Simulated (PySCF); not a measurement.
Gas-phase reaction: ZnCl2 + H2 ⇌ ZnH2 + Cl2

Method: PySCF energies plus ideal-gas RRHO corrections (1 bar). † marks an energy on the PBE0/def2-TZVP geometry and frequencies; other levels use their own. 6-31G* has spherical d functions here. All species are closed-shell singlets. Zn: all electrons, no relativistic terms. ZnH2: computed as isolated molecules; such fragments, hydroxides, amides, oligomers or adducts are transient or little studied in the gas.

HF/def2-TZVP† gives ΔH°(298 K) = 451 kJ.

### Question
What do HF/6-31G*, r2SCAN/def2-TZVP†, M06-2X/def2-TZVP† give?

### Answer
HF/6-31G*: 488 kJ; r2SCAN/def2-TZVP†: 416 kJ; M06-2X/def2-TZVP†: 438 kJ. For scale, ΔH°(298 K) is 451 kJ at this level, 406 kJ at ωB97M-V/def2-TZVP†, and runs from 378 to 488 kJ over the 19 levels computed.
